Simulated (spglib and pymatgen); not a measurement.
Space group Fm-3m (No. 225); a = b = c = 8.571 Å, α = β = γ = 90.00°

```json
[
 {"atom": "Na", "site": "4b", "symmetry": "m-3m", "x": "0.5000", "y": "0.5000", "z": "0.5000"},
 {"atom": "Ga", "site": "4a", "symmetry": "m-3m", "x": "0.0000", "y": "0.0000", "z": "0.0000"},
 {"atom": "H", "site": "32f", "symmetry": ".3m", "x": "0.1807", "y": "0.1807", "z": "0.1807"},
 {"atom": "N", "site": "8c", "symmetry": "-43m", "x": "0.2500", "y": "0.2500", "z": "0.2500"},
 {"atom": "F", "site": "24e", "symmetry": "4m.m", "x": "0.0000", "y": "0.0000", "z": "0.2248"}
]
```

Question: How many optical modes are there at Γ, of which symmetry, and which show in IR and Raman spectra?

Answer: Point group m-3m, 18 atoms in the primitive cell, 54 modes. Γ = 2A1g + 2Eg + 2T1g + 4T2g + A2u + Eu + 7T1u + 2T2u. Acoustic: T1u. IR active: 6T1u. Raman active: 2A1g + 2Eg + 4T2g. Silent: 2T1g + A2u + Eu + 2T2u. (Labels as in phonopy's character tables, standard setting.)

Structure: Materials Project mp-865095, relaxed with DFT. Worked out with spglib and pymatgen to 0.01 Å.
